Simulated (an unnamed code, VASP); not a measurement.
# Ti3Al5N8 (random alloy of the rock-salt TiN-AlN line, x = 0.625): VASP beside the unnamed code

Wanted: the spread between two codes on one cell, functional and k mesh. Of the first pair: The structure shown is the start of the unnamed-code relaxation below; VASP solves that cell, so the two are compared at the walk's first step.

Calculated with the unnamed code; plane waves, with VASP 6.6.1 beside it; PBE.

## (1) Starting point

The cell holds 64 atoms: 12 Ti, 32 N and 20 Al. Cell: a = 8.275 Å, b = 8.275 Å, c = 8.275 Å, α = 90.0°, β = 90.0°, γ = 90.0°. It derives from TiN (rock-salt TiN-AlN), repeated 2×2×2. Rock-salt TiN-AlN: 64 atoms, 20 of 32 Ti sites given to Al at random, cell and internal coordinates interpolated linearly between the end members (Vegard's rule); (so at first; earlier steps may have moved the atoms), displaced by a Gaussian of 0.02 A. Lattice constants are starting values near those of PBE.

Coordinates:

```cif
data_structure
_symmetry_space_group_name_H-M 'P 1'
_symmetry_Int_Tables_number 1
_cell_length_a 8.2750
_cell_length_b 8.2750
_cell_length_c 8.2750
_cell_angle_alpha 90.000
_cell_angle_beta 90.000
_cell_angle_gamma 90.000
_cell_volume 566.64
loop_
_atom_site_label
_atom_site_type_symbol
_atom_site_fract_x
_atom_site_fract_y
_atom_site_fract_z
_atom_site_occupancy
Ti1 Ti 0.00393 0.99853 0.99872 1
Ti2 Ti 0.99833 0.24904 0.74834 1
Ti3 Ti 0.00029 0.50149 0.00073 1
Ti4 Ti 0.99950 0.75142 0.25202 1
Ti5 Ti 0.25289 0.75045 0.49909 1
Ti6 Ti 0.49917 0.00011 0.99850 1
Ti7 Ti 0.74703 0.00133 0.75192 1
Ti8 Ti 0.49925 0.74412 0.25251 1
Ti9 Ti 0.74967 0.49971 0.25004 1
Ti10 Ti 0.75060 0.74928 0.00120 1
Ti11 Ti 0.50011 0.74945 0.75322 1
Ti12 Ti 0.74692 0.50076 0.75121 1
N13 N 0.24741 0.00209 0.99444 1
N14 N 0.24940 0.25353 0.24502 1
N15 N 0.99734 0.99958 0.24788 1
N16 N 0.00277 0.25218 0.00121 1
N17 N 0.24773 0.99935 0.50128 1
N18 N 0.24796 0.24837 0.74997 1
N19 N 0.00179 0.99954 0.74785 1
N20 N 0.99847 0.25047 0.50508 1
N21 N 0.24915 0.49724 0.99915 1
N22 N 0.25225 0.75069 0.25215 1
N23 N 0.99927 0.50118 0.24982 1
N24 N 0.99662 0.74651 0.99878 1
N25 N 0.24511 0.49926 0.50199 1
N26 N 0.24951 0.75045 0.75098 1
N27 N 0.00091 0.50029 0.75273 1
N28 N 0.99847 0.75102 0.50019 1
N29 N 0.75169 0.99892 0.00296 1
N30 N 0.75040 0.25179 0.24769 1
N31 N 0.50076 0.00205 0.24792 1
N32 N 0.49608 0.25271 0.00099 1
N33 N 0.75476 0.99550 0.50298 1
N34 N 0.75208 0.24956 0.74854 1
N35 N 0.49849 0.00126 0.74723 1
N36 N 0.49975 0.25210 0.50181 1
N37 N 0.75149 0.50056 0.00166 1
N38 N 0.75529 0.75107 0.24976 1
N39 N 0.49729 0.49876 0.24759 1
N40 N 0.49958 0.75237 0.00052 1
N41 N 0.75218 0.50611 0.49940 1
N42 N 0.74931 0.75164 0.74923 1
N43 N 0.50313 0.49973 0.74851 1
N44 N 0.49982 0.75280 0.50089 1
Al45 Al 0.00422 0.24816 0.25077 1
Al46 Al 0.24922 0.99907 0.25274 1
Al47 Al 0.25010 0.25141 0.99734 1
Al48 Al 0.00218 0.99834 0.49970 1
Al49 Al 0.24730 0.00057 0.75401 1
Al50 Al 0.24819 0.25409 0.50012 1
Al51 Al 0.24818 0.50303 0.25124 1
Al52 Al 0.25274 0.75367 0.00528 1
Al53 Al 0.00039 0.50211 0.50076 1
Al54 Al 0.00056 0.75184 0.74946 1
Al55 Al 0.25048 0.50029 0.74837 1
Al56 Al 0.50098 0.25143 0.24735 1
Al57 Al 0.74937 0.00008 0.24668 1
Al58 Al 0.75085 0.24683 0.99992 1
Al59 Al 0.49994 0.99813 0.50308 1
Al60 Al 0.50393 0.25082 0.74711 1
Al61 Al 0.75194 0.25011 0.49955 1
Al62 Al 0.50128 0.50033 0.00019 1
Al63 Al 0.50529 0.49542 0.49844 1
Al64 Al 0.75136 0.75057 0.50068 1
```

## (2) the unnamed code: relaxation, PBE

The unnamed code runs on its default PAW (the set named soft_2) files.

The two programs are compared at the cell with which this relaxation starts, whose forces are those of its first step.

input.yaml reads:

```yaml
crystal:
  lattice:
    - [8.275, 0.0, 0.0]
    - [0.0, 8.275, 0.0]
    - [0.0, 0.0, 8.275]
  atoms:
    - { symbol: Ti, position: [0.00393, 0.99852, 0.99872] }
    - { symbol: "N", position: [0.24741, 0.00209, 0.99444] }
    - { symbol: Al, position: [0.00422, 0.24816, 0.25077] }
    - { symbol: "N", position: [0.2494, 0.25353, 0.24502] }
    - { symbol: Al, position: [0.24922, 0.99907, 0.25274] }
    - { symbol: "N", position: [0.99734, 0.99958, 0.24788] }
    - { symbol: Al, position: [0.2501, 0.25141, 0.99734] }
    - { symbol: "N", position: [0.00277, 0.25218, 0.00121] }
    - { symbol: Al, position: [0.00218, 0.99835, 0.4997] }
    - { symbol: "N", position: [0.24774, 0.99935, 0.50128] }
    - { symbol: Ti, position: [0.99833, 0.24904, 0.74834] }
    - { symbol: "N", position: [0.24796, 0.24838, 0.74997] }
    - { symbol: Al, position: [0.2473, 0.00057, 0.75401] }
    - { symbol: "N", position: [0.00179, 0.99954, 0.74785] }
    - { symbol: Al, position: [0.24819, 0.25409, 0.50012] }
    - { symbol: "N", position: [0.99846, 0.25046, 0.50508] }
    - { symbol: Ti, position: [0.00029, 0.50149, 0.00073] }
    - { symbol: "N", position: [0.24915, 0.49724, 0.99916] }
    - { symbol: Ti, position: [0.9995, 0.75142, 0.25203] }
    - { symbol: "N", position: [0.25225, 0.75069, 0.25214] }
    - { symbol: Al, position: [0.24818, 0.50303, 0.25124] }
    - { symbol: "N", position: [0.99928, 0.50118, 0.24982] }
    - { symbol: Al, position: [0.25274, 0.75367, 0.00528] }
    - { symbol: "N", position: [0.99662, 0.74651, 0.99878] }
    - { symbol: Al, position: [0.00039, 0.50212, 0.50076] }
    - { symbol: "N", position: [0.24511, 0.49926, 0.502] }
    - { symbol: Al, position: [0.00056, 0.75184, 0.74946] }
    - { symbol: "N", position: [0.24951, 0.75045, 0.75099] }
    - { symbol: Al, position: [0.25048, 0.50029, 0.74838] }
    - { symbol: "N", position: [0.00091, 0.50029, 0.75273] }
    - { symbol: Ti, position: [0.2529, 0.75045, 0.49909] }
    - { symbol: "N", position: [0.99846, 0.75102, 0.50019] }
    - { symbol: Ti, position: [0.49917, 0.00011, 0.9985] }
    - { symbol: "N", position: [0.75169, 0.99892, 0.00296] }
    - { symbol: Al, position: [0.50098, 0.25143, 0.24735] }
    - { symbol: "N", position: [0.75041, 0.25179, 0.24769] }
    - { symbol: Al, position: [0.74936, 8.0e-05, 0.24668] }
    - { symbol: "N", position: [0.50076, 0.00205, 0.24792] }
    - { symbol: Al, position: [0.75085, 0.24683, 0.99991] }
    - { symbol: "N", position: [0.49609, 0.25271, 0.00099] }
    - { symbol: Al, position: [0.49994, 0.99813, 0.50308] }
    - { symbol: "N", position: [0.75475, 0.99551, 0.50299] }
    - { symbol: Al, position: [0.50393, 0.25082, 0.7471] }
    - { symbol: "N", position: [0.75209, 0.24956, 0.74854] }
    - { symbol: Ti, position: [0.74703, 0.00133, 0.75192] }
    - { symbol: "N", position: [0.49849, 0.00126, 0.74723] }
    - { symbol: Al, position: [0.75194, 0.25011, 0.49955] }
    - { symbol: "N", position: [0.49975, 0.2521, 0.50181] }
    - { symbol: Al, position: [0.50128, 0.50033, 0.00019] }
    - { symbol: "N", position: [0.75149, 0.50056, 0.00165] }
    - { symbol: Ti, position: [0.49925, 0.74412, 0.25251] }
    - { symbol: "N", position: [0.75529, 0.75107, 0.24976] }
    - { symbol: Ti, position: [0.74967, 0.49971, 0.25004] }
    - { symbol: "N", position: [0.49729, 0.49875, 0.24759] }
    - { symbol: Ti, position: [0.7506, 0.74928, 0.0012] }
    - { symbol: "N", position: [0.49958, 0.75238, 0.00052] }
    - { symbol: Al, position: [0.50529, 0.49542, 0.49844] }
    - { symbol: "N", position: [0.75218, 0.50611, 0.4994] }
    - { symbol: Ti, position: [0.50011, 0.74945, 0.75322] }
    - { symbol: "N", position: [0.74931, 0.75164, 0.74923] }
    - { symbol: Ti, position: [0.74692, 0.50076, 0.75122] }
    - { symbol: "N", position: [0.50313, 0.49973, 0.74851] }
    - { symbol: Al, position: [0.75136, 0.75058, 0.50068] }
    - { symbol: "N", position: [0.49982, 0.7528, 0.50089] }
kpoints:
  mp_grid: { grid: [2, 2, 2] }
hamiltonian:
  xc: pbe
scf:
  occupations: { method: fermi_dirac, width: 0.1 }
output:
  forces: true
relax:
  f_tol: 0.04
  max_steps: 150
  cell: {}
```

Run with:

```
> dft run input.yaml --threads 4 --pin off --max-ram 8192MiB --backend cpu --events-out ev --progress --plain --runs-dir out
```

Numbers of over 12 decimals in the logs are rounded to 6 here.

The program printed:

```text
Engine: dft, x86_64-unknown-linux-gnu
Pseudopotentials: kind: paw
Pseudopotential: Ti, paw, valence charge 12, recommended cutoff 420 eV (normal), Ti.paw
Pseudopotential: N, paw, valence charge 5, recommended cutoff 420 eV (normal), N.paw
Pseudopotential: Al, paw, valence charge 3, recommended cutoff 420 eV (normal), Al.paw
Functional definition: PBE
  parameter kappa = 0.804
  parameter beta = 0.066725
  exchange = pbe_x(kappa = kappa, mu = beta*pi^2/3)
  correlation = pbe_c(beta = beta)
Crystal: 64 atoms, lattice volume = 566.636 Å³
Basis set: ecut = 420 eV, 11067 PW (Γ), exchange–correlation on 120×120×120 points (8 copies of the dense FFT grid, shifted against one another)
Bands: 246, of which v1, the nominal top of the filled ones, is band 182 counted from 1 (181 counted from 0)
Symmetry: 1 space group operations
Space group: P1 (ITA 1), of the structure as read, at distance tolerance 8.3e-5 Å
k-points: 8
Non-local potential: Ti, projectors of the file, l = 0: 3, l = 1: 2, l = 2: 3, l = 3: 1
Non-local potential: N, projectors of the file, l = 0: 2, l = 1: 2, l = 2: 1
Non-local potential: Al, projectors of the file, l = 0: 2, l = 1: 2, l = 2: 1
PAW form: soft (Blöchl's): semilocal exchange-correlation on the pseudo side does not see the compensation charge
PAW one-centre angular grid: Ti, 590 points (default); XC on 64 Gauss nodes
PAW one-centre angular grid: N, 110 points (default); XC on 64 Gauss nodes
PAW one-centre angular grid: Al, 110 points (default); XC on 64 Gauss nodes
Initial density: superposition of atomic densities (neutral atoms: chi_scale 0, normalization atom), corrected by the library's trained network
Initial wavefunctions: pseudopotential atomic-orbital guess
Functional: x = pbe(κ = 0.804, μ = 0.219515), c = pbe(β = 0.066725)
SCF iter   1: F=—  HF=-53113.320426 eV  |F-HF|=—  |Δ(HF+E_count)|=         —  Δρ=6.72e-3  dr2=3.67e-1  ethr=1.77e-3  ⟨swp⟩=6.5  Hψ=8388  notcnv=0  defer=101
preconditioner: auto → Kerker (q_TF=auto, 2.534 Å⁻¹)  [metal: Δε(μ)=0.015 eV  Ē_g=10.701 eV  σ=0.100 eV  W_gap=0.04  n_scr=170 (ndim 8)  ℏωp=25.5 eV  f_vac=0.000  D(μ)=20.21/eV (n_scr^D=170)]
SCF iter   2: F=—  HF=-53113.295991 eV  |F-HF|=—  |Δ(HF+E_count)|=   2.44e-2  Δρ=3.57e-3  dr2=1.25e-1  ethr=1.01e-4  ⟨swp⟩=1.0  Hψ=2264  notcnv=0  defer=124
SCF iter   3: F=—  HF=-53113.286719 eV  |F-HF|=—  |Δ(HF+E_count)|=   9.27e-3  Δρ=5.23e-4  dr2=5.16e-3  ethr=3.43e-5  ⟨swp⟩=1.0  Hψ=1786  notcnv=0  defer=124
SCF iter   4: F=—  HF=-53113.285930 eV  |F-HF|=—  |Δ(HF+E_count)|=   7.89e-4  Δρ=2.02e-4  dr2=8.80e-4  ethr=1.42e-6  ⟨swp⟩=2.0  Hψ=2343  notcnv=0  defer=124
SCF iter   5: F=—  HF=-53113.285742 eV  |F-HF|=—  |Δ(HF+E_count)|=   1.89e-4  Δρ=7.85e-5  dr2=1.44e-4  ethr=2.42e-7  ⟨swp⟩=2.0  Hψ=2524  notcnv=0  defer=124
SCF iter   6: F=—  HF=-53113.285708 eV  |F-HF|=—  |Δ(HF+E_count)|=   3.35e-5  Δρ=3.05e-5  dr2=2.14e-5  ethr=3.95e-8  ⟨swp⟩=2.0  Hψ=2321  notcnv=0  defer=124
SCF iter   7: F=—  HF=-53113.291313 eV  |F-HF|=—  |Δ(HF+E_count)|=   5.61e-3  Δρ=2.03e-5  dr2=4.64e-6  ethr=5.87e-9  ⟨swp⟩=2.2  Hψ=3428  notcnv=0  defer=131
SCF iter   8: F=—  HF=-53113.291313 eV  |F-HF|=—  |Δ(HF+E_count)|=   4.75e-7  Δρ=6.66e-6  dr2=8.40e-7  ethr=1.28e-9  ⟨swp⟩=2.0  Hψ=2558  notcnv=0  defer=132
SCF iter   9: F=—  HF=-53113.291313 eV  |F-HF|=—  |Δ(HF+E_count)|=   1.97e-7  Δρ=3.28e-6  dr2=1.11e-7  ethr=2.31e-10  ⟨swp⟩=2.0  Hψ=2549  notcnv=0  defer=132
SCF iter  10: F=-53113.291313 eV  HF=-53113.291313 eV  |F-HF|=1.98e-8  |Δ(HF+E_count)|=   1.52e-8  Δρ=1.37e-6  dr2=2.43e-8  ethr=2.75e-11  ⟨swp⟩=3.1  Hψ=4568  notcnv=0
SCF 1 converged in 10 iterations: F = -53113.291313 eV  dr2 = 2.43e-8
  greatest PAW one-centre occupation: 0.999 electrons in one spin orbital (limit 2), on the Ti atom at site 10 (counted from 0), in its partial waves of l = 0
relax step   1: F+E_penalty+E_count = -53113.29131256 eV  Δ(F+E_penalty+E_count) = +0.000e0 eV  max|allowed force component| = 2.201e0 eV/Å  Δτ_max = 0.0000 Å  P = +5.144 GPa  Ω = 566.636 Å³  (10 SCF iters, dr2 threshold 1.00e-7 eV, accepted)
Crystal: 64 atoms, lattice volume = 572.696 Å³
Basis set: ecut = 420 eV, 11077 PW (Γ), exchange–correlation on 120×120×120 points (8 copies of the dense FFT grid, shifted against one another)
Initial density: handed on by an earlier stage of this run
Initial wavefunctions: those handed on with the density
iter 1 solved again at ethr=8.80e-4 eV; its pass at ethr=3.10e-3 eV (dr2=3.20e0 eV) is discarded
SCF iter   1: F=—  HF=-53116.665587 eV  |F-HF|=—  |Δ(HF+E_count)|=         —  Δρ=1.48e-2  dr2=3.23e0  ethr=8.80e-4  ⟨swp⟩=8.1  Hψ=9335  notcnv=0  defer=3
preconditioner: auto → Kerker (q_TF=auto, 2.530 Å⁻¹)  [metal: Δε(μ)=0.038 eV  Ē_g=10.523 eV  σ=0.100 eV  W_gap=0.09  n_scr=170 (ndim 8)  ℏωp=25.4 eV  f_vac=0.000  D(μ)=17.83/eV (n_scr^D=122)]
[...]
atom  12  N      0.00047017    -0.00029515    -0.00111652
  atom  13  Al     0.00142737     0.00058443    -0.00008591
  atom  14  N     -0.00057196    -0.00130086    -0.00037758
  atom  15  Al    -0.00049285    -0.00028285     0.00050864
  atom  16  N      0.00102219     0.00057743    -0.00049555
  atom  17  Ti    -0.00038109     0.00062092    -0.00019830
  atom  18  N     -0.00201213     0.00010638     0.00007185
  atom  19  Ti    -0.00233560    -0.00125522    -0.00037070
  atom  20  N     -0.00017907     0.00075402     0.00262428
  atom  21  Al    -0.00026932     0.00054226     0.00056653
  atom  22  N     -0.00057740    -0.00022443    -0.00119947
  atom  23  Al     0.00022117     0.00024766    -0.00035956
  atom  24  N      0.00006016     0.00091383    -0.00112964
  atom  25  Al    -0.00053647    -0.00015412    -0.00080189
  atom  26  N     -0.00063362     0.00173710     0.00045423
  atom  27  Al    -0.00153258    -0.00022835     0.00154778
  atom  28  N      0.00010711     0.00094566    -0.00170149
  atom  29  Al     0.00002825    -0.00030406    -0.00034618
  atom  30  N      0.00061896     0.00158954    -0.00038074
  atom  31  Ti    -0.00101446    -0.00140567     0.00130499
  atom  32  N      0.00175789    -0.00024766    -0.00037739
  atom  33  Ti     0.00108322    -0.00099246     0.00117474
  atom  34  N     -0.00009254    -0.00181648     0.00160633
  atom  35  Al    -0.00044780    -0.00002054     0.00040355
[...]
atom  57  Al     0.00012574     0.00116730    -0.00007946
  atom  58  N     -0.00007028     0.00045857     0.00047979
  atom  59  Ti     0.00002884    -0.00036009     0.00178098
  atom  60  N      0.00138064    -0.00086984    -0.00027170
  atom  61  Ti     0.00094416    -0.00092161     0.00074927
  atom  62  N      0.00059626     0.00081734     0.00032927
  atom  63  Al    -0.00016281    -0.00074662    -0.00056768
  atom  64  N     -0.00251231    -0.00055989    -0.00029350
  max |Σ_I F_I| component: 3.36e-5 eV/Å
--- Stress (GPa, compression-positive) ---
       -0.028012       0.001704      -0.000370
        0.001704      -0.028230      -0.001916
       -0.000370      -0.001916      -0.024266
  P = ⅓ Tr σ = -0.0268 GPa (-0.268 kbar)
--- Relaxed structure (7 steps of the walk, 7 accepted, 2 SCFs on fresh bases) ---
  F+E_penalty+E_count = -53117.20050779 eV   max|allowed force component| = 3.873e-3 eV/Å   (the final SCF, on the basis selected at the relaxed cell)
  cell:  # Å, volume = 573.3649 Å³
    - [8.310571, 0.00282835, -0.00796203]
    - [0.00282835, 8.301860, 0.00291622]
    - [-0.00796203, 0.00291622, 8.310466]
  atoms:
    - { symbol: Ti, position: [-0.00874057, 0.996374, 0.996445] }
    - { symbol: N, position: [0.250752, 0.00137677, 1.000582] }
    - { symbol: Al, position: [0.00114425, 0.249048, 0.252545] }
    - { symbol: N, position: [0.250038, 0.249086, 0.249855] }
    - { symbol: Al, position: [0.249904, 1.004772, 0.247761] }
    - { symbol: N, position: [1.003556, 1.006503, 0.258125] }
    - { symbol: Al, position: [0.252747, 0.248819, 1.001013] }
    - { symbol: N, position: [-0.000820066, 0.250550, 0.00772871] }
    - { symbol: Al, position: [-0.000431458, 1.002243, 0.498829] }
    - { symbol: N, position: [0.251357, 1.004019, 0.498150] }
    - { symbol: Ti, position: [0.992111, 0.250302, 0.758191] }
    - { symbol: N, position: [0.252875, 0.249971, 0.750955] }
    - { symbol: Al, position: [0.250420, 0.0024943, 0.749906] }
    - { symbol: N, position: [0.00991735, 0.995927, 0.739861] }
    - { symbol: Al, position: [0.249895, 0.250323, 0.500401] }
    - { symbol: N, position: [0.999344, 0.250665, 0.497422] }
    - { symbol: Ti, position: [-0.010599, 0.503976, 0.000286771] }
    - { symbol: N, position: [0.254404, 0.497504, 1.000070] }
    - { symbol: Ti, position: [0.995305, 0.746922, 0.243037] }
    - { symbol: N, position: [0.249843, 0.752197, 0.242659] }
    - { symbol: Al, position: [0.251000, 0.494654, 0.247920] }
    - { symbol: N, position: [1.010004, 0.492892, 0.259095] }
    - { symbol: Al, position: [0.249632, 0.748783, -0.00225053] }
    - { symbol: N, position: [1.009106, 0.749884, 0.989522] }
    - { symbol: Al, position: [0.000407892, 0.498143, 0.499876] }
    - { symbol: N, position: [0.252143, 0.496621, 0.498941] }
    - { symbol: Al, position: [0.0061816, 0.750322, 0.744118] }
    - { symbol: N, position: [0.247346, 0.750615, 0.752568] }
    - { symbol: Al, position: [0.251471, 0.498400, 0.750719] }
    - { symbol: N, position: [0.010429, 0.504704, 0.740391] }
    - { symbol: Ti, position: [0.256195, 0.750345, 0.494100] }
    - { symbol: N, position: [0.997729, 0.750023, 0.502954] }
    - { symbol: Ti, position: [0.508030, -0.00885753, 0.996043] }
    - { symbol: N, position: [0.748737, 1.010144, 0.014423] }
    - { symbol: Al, position: [0.498499, 0.250326, 0.251798] }
    - { symbol: N, position: [0.749462, 0.246446, 0.251993] }
    - { symbol: Al, position: [0.750670, 0.00592049, 0.256647] }
    - { symbol: N, position: [0.496953, 0.00797726, 0.257969] }
    - { symbol: Al, position: [0.742672, 0.250327, 1.007625] }
    - { symbol: N, position: [0.498307, 0.254207, 0.000832736] }
    - { symbol: Al, position: [0.502382, 1.005992, 0.499299] }
    - { symbol: N, position: [0.750228, 1.003143, 0.495890] }
    - { symbol: Al, position: [0.497754, 0.251595, 0.749150] }
    - { symbol: N, position: [0.742567, 0.250104, 0.751116] }
    - { symbol: Ti, position: [0.750009, -0.00333252, 0.760901] }
    - { symbol: N, position: [0.491202, 0.00775434, 0.740291] }
    - { symbol: Al, position: [0.749281, 0.251829, 0.497549] }
    - { symbol: N, position: [0.500440, 0.251556, 0.500262] }
    - { symbol: Al, position: [0.493650, 0.494728, -0.000372826] }
    - { symbol: N, position: [0.735881, 0.490507, 0.00155653] }
    - { symbol: Ti, position: [0.505152, 0.750329, 0.245141] }
    - { symbol: N, position: [0.751112, 0.762399, 0.258303] }
    - { symbol: Ti, position: [0.754260, 0.509514, 0.242270] }
    - { symbol: N, position: [0.492324, 0.492674, 0.253341] }
    - { symbol: Ti, position: [0.749774, 0.750322, 0.000516638] }
    - { symbol: N, position: [0.491992, 0.738256, -0.000815968] }
    - { symbol: Al, position: [0.502520, 0.495874, 0.500393] }
    - { symbol: N, position: [0.749711, 0.499267, 0.499546] }
    - { symbol: Ti, position: [0.507260, 0.753744, 0.754995] }
    - { symbol: N, position: [0.760771, 0.750758, 0.741190] }
    - { symbol: Ti, position: [0.753849, 0.504277, 0.759027] }
    - { symbol: N, position: [0.492171, 0.494144, 0.746743] }
    - { symbol: Al, position: [0.752550, 0.751864, 0.500666] }
    - { symbol: N, position: [0.507635, 0.748453, 0.500457] }
```

The job ended after 2.7 min (4 threads of Intel Xeon Platinum 8259CL at 2.50GHz (Skylake/Cascade Lake), shared host; peak memory 3.5 GiB).

[end of part 1 of 2]

[Lines on the potential files, build, host, timing and source positions are cut from VASP's logs without a mark.]

[Logs are printed without paths, hosts, clocks, repeated set-up lines and the standing remarks that a program may print on its own settings, such as how far it seeks lower states.]

[Hosts, paths, dates, database ids (printed as entryN), source tags and the programs' standing remarks are cut or masked in the printed files.]

[VASP runs that did not converge can be left out without a line of their own.]
